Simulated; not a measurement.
Input and output of a self-consistent single point for a (001) slab of Os3Pd (cut from a parent of space group no. 225; 8 atoms in the cell) (unnamed code).

Computed with PBE (plane waves, PAW; the unnamed code).

The change in words: vacuum of 6 angstrom (first run: 10 Å). Reference geometry:
```
Os3Pd
1.0
    4.64325     0.00000     0.00000
   -4.64325     4.64325     0.00000
    0.00000     0.00000    14.92500
Os Pd
6 2
Direct
  0.99633   0.49652   0.66472
  0.49938   0.99759   0.55521
  0.50821   0.50340   0.55339
  0.98806   0.99775   0.44787
  0.50023   0.50371   0.33416
  0.49501   0.99629   0.33501
  0.01102   0.00593   0.66486
  0.00175   0.49881   0.44477
```

Reference input (self-consistent single point, DFT, PBE, plane waves, default PAW files): kpoints.mp_grid.grid = 6 4 1; hamiltonian.xc = pbe; hamiltonian.pseudopotentials = {kind: paw} (the program's default PAW files); scf.occupations.method = fermi_dirac; scf.occupations.width = 0.05 eV. This run's input differs from it in these lines:

Input for the unnamed code:
```diff
@@ -5,12 +5,12 @@
     - [-4.643255, 4.643255, 0.000000]
-    - [0.000000, 0.000000, 14.925000]
+    - [0.000000, 0.000000, 10.935727]
   atoms:
-    - { symbol: Os, position: [0.996335, 0.496525, 0.664721] }
-    - { symbol: Os, position: [0.499377, -0.002408, 0.555214] }
-    - { symbol: Os, position: [0.508207, 0.503401, 0.553388] }
-    - { symbol: Os, position: [-0.011937, -0.002254, 0.447874] }
-    - { symbol: Os, position: [0.500231, 0.503710, 0.334160] }
-    - { symbol: Os, position: [0.495014, -0.003709, 0.335013] }
-    - { symbol: Pd, position: [0.011018, 0.005927, 0.664862] }
-    - { symbol: Pd, position: [1.001754, 0.498809, 0.444767] }
+    - { symbol: Os, position: [0.996335, 0.496525, 0.725477] }
+    - { symbol: Os, position: [0.499377, 0.997592, 0.576023] }
+    - { symbol: Os, position: [0.508207, 0.503401, 0.573531] }
+    - { symbol: Os, position: [0.988063, 0.997746, 0.429526] }
+    - { symbol: Os, position: [0.500231, 0.503710, 0.274330] }
+    - { symbol: Os, position: [0.495014, 0.996291, 0.275494] }
+    - { symbol: Pd, position: [0.011018, 0.005927, 0.725670] }
+    - { symbol: Pd, position: [0.001754, 0.498809, 0.425286] }
 kpoints:
```

Output, abridged:

```
SCF iter   1: F=—  HF=-82235.853725 eV  |F-HF|=—  |Δ(HF+E_count)|=         —  Δρ=1.89e-2  dr2=5.26e0  ethr=1.77e-3  ⟨swp⟩=5.9  Hψ=3844  notcnv=0
all-band conjugate gradients solve this SCF's bands
preconditioner: auto → LDOS
SCF iter   2: F=—  HF=-82235.750520 eV  |F-HF|=—  |Δ(HF+E_count)|=   1.03e-1  Δρ=8.91e-3  dr2=3.85e-1  ethr=1.77e-3  ⟨swp⟩=2.0  Hψ=1382  notcnv=0  defer=4
   [... lines left out ...]
SCF iter   9: F=—  HF=-82235.726570 eV  |F-HF|=—  |Δ(HF+E_count)|=   1.49e-6  Δρ=2.37e-5  dr2=3.60e-6  ethr=1.60e-8  ⟨swp⟩=1.0  Hψ=1114  notcnv=0  defer=6
SCF iter  10: F=—  HF=-82235.726570 eV  |F-HF|=—  |Δ(HF+E_count)|=   6.71e-8  Δρ=1.38e-5  dr2=9.54e-7  ethr=2.73e-9  ⟨swp⟩=2.1  Hψ=1868  notcnv=0  defer=6
SCF iter  11: F=—  HF=-82235.726570 eV  |F-HF|=—  |Δ(HF+E_count)|=   1.61e-7  Δρ=4.69e-6  dr2=1.68e-7  ethr=7.23e-10  ⟨swp⟩=2.0  Hψ=1521  notcnv=0  defer=6
SCF iter  12: F=-82235.726570 eV  HF=-82235.726570 eV  |F-HF|=1.92e-8  |Δ(HF+E_count)|=   1.45e-8  Δρ=1.71e-6  dr2=2.18e-8  ethr=7.58e-11  ⟨swp⟩=6.9  Hψ=3534  notcnv=0
SCF 1 converged in 12 iterations: F = -82235.726570 eV  dr2 = 2.18e-8
Free energy (F): -82235.726570 eV
Internal energy: -82235.534606 eV  (E = F + TS)
E sigma→0 (E₀):  -82235.630588 eV
Entropy (-TS):   -0.191963 eV (-23.995 meV/atom)
Fermi energy:    9.239115 eV
--- Forces (eV/Å), atoms counted from 1 ---
  atom   1  Os    -0.06606040    -0.06152437    -4.48128823
  atom   2  Os     0.00688043    -0.07768991     0.59716099
  atom   3  Os     0.30221554     0.17511252     0.49374225
  atom   4  Os    -0.50526570    -0.04612607    -1.20620529
  atom   5  Os     0.14130229     0.12005596     3.20938550
  atom   6  Os     0.10927604    -0.02598615     3.20918664
  atom   7  Pd    -0.06856312    -0.00463648    -0.92023975
  atom   8  Pd     0.08020905    -0.07920635    -0.90184570
--- Stress (GPa, compression-positive) ---
      -26.353724      -0.155515      -0.257836
       -0.155515     -26.796223      -0.151527
       -0.257836      -0.151527     -17.971843
  P = ⅓ Tr σ = -23.7073 GPa (-237.073 kbar)
  The stress holds the Pulay correction. Without it, at fixed plane waves, as pw.x and ABINIT print it: P = -23.7359 GPa
```

The run converged in 12 iterations. Against the reference run the free energy rises by 1.6 meV/atom and the largest force goes from 4.532 to 4.482 eV/Å.

The starting cell was generated: these elements placed on a structure prototype, without a prior relaxation; it need not be a known phase or ordering of this composition. The slab is cut from that crystal, and its faces are unrelaxed. Its atoms were displaced at random. Spin-orbit coupling is off. Spin polarisation is off. The two faces of this cut differ, and no dipole correction was used. Forces in this geometry exceed 1 eV/Å.
